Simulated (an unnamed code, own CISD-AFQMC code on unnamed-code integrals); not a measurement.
Cl2Si, SMILES `Cl[Si]Cl` (excited triplet) (charge 0, multiplicity 3). This triplet is an excited state, 2.33 eV above the relaxed singlet at the level composite: frozen-core CCSD(T) with HF/cc-pVQZ and the correlation energy extrapolated as X^-3 from cc-pVTZ and cc-pVQZ, plus CCSDT(Q) minus CCSD(T) in cc-pVDZ // PBE0-D3(BJ)/def2-TZVP (unnamed code).

Cartesian coordinates (Å):
SMILES: Cl[Si]Cl
```xyz
3

Cl    -1.7542    -0.3524     0.0000
Si    -0.0011     0.6993     0.0000
Cl     1.7553    -0.3469     0.0000
```
Charge 0, spin multiplicity 3.

Frozen-core correlation energies in cc-pVDZ at a geometry from PBE0-D3(BJ)/def2-TZVP, on an HF energy of -1207.94915 Ha (<S^2> = 2.01). Wave-function levels are from the unnamed code, the walk from an own CISD-AFQMC code on the unnamed code integrals (time step 0.005/Ha, trial state from CCSD amplitudes, largest double 0.03).

```csv
level,correlation energy (mHa)
MP2,-322.3
CCSD,-352.5
CCSD(T),-361.1
CCSDT(Q),-362.9
```

Q: What correlation energy does phaseless AFQMC give, and where does it lie among these levels?

A: -362.3 ± 0.4 mHa (one standard error). AFQMC minus each level: MP2 -40.0 mHa, CCSD -9.8 mHa, CCSD(T) -1.2 mHa, CCSDT(Q) +0.6 mHa.
